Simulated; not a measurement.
One system, several functionals: MoS2 (2H monolayer), cut as armchair ribbon, 0.80 nm wide, bare edges

Plane waves (420 eV; r2SCAN 500 eV), PAW. Every level runs on PBE's geometry and lattice, references too; where a level's own lattice differs, its energies carry a bias. Cell Mo6S12 with vacuum; energies are static and count from the bulk or sheet. The relaxation kept the symmetry of its start, so a lower minimum of less symmetry isn't excluded. Edge moments were started opposed. Γ-centred 1×1×5 mesh, Fermi-Dirac smearing of 0.02 eV, spin-polarised. Spin-orbit coupling is left out.

```tsv
level	excess energy per atom (eV/atom)	net moment (μB)	cost of a single point against PBEsol's (rough)
LDA	0.520	0.00	1
PBEsol	0.488	0.00	1
PBE	0.435	0.00	like PBEsol
r2SCAN	0.463	0.00	3
```
